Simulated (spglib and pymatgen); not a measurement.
## Bi2PbSe4 structure problem

```
Bi2PbSe4
1.0
    2.10757     1.21681    13.63841
   -2.10757     1.21681    13.63841
    0.00000    -2.43361    13.63841
Bi Pb Se
2 1 4
Cartesian
  0.00000   0.00000  23.49856
  0.00000   0.00000  17.41667
  2.10757   1.21681  13.63841
  0.00000   0.00000  35.62681
  0.00000   0.00000   5.28842
  0.00000   0.00000  29.13111
  0.00000   0.00000  11.78412
```

Compute the reciprocal basis b1, b2, b3 (a_i·b_j = 2π δ_ij).

rows in 1/Å:
```
 1.4906   0.8606   0.1536
-1.4906   0.8606   0.1536
 0.0000  -1.7212   0.1536
```

Zone volume 1.182 Å⁻³.

Reduce the Γ-centred 10×10×10 Monkhorst–Pack mesh by symmetry and time reversal: how many points are left?

116 of 1000.

Structure: Materials Project mp-675543, relaxed with DFT. (spglib and pymatgen; tolerance 0.01 Å.)
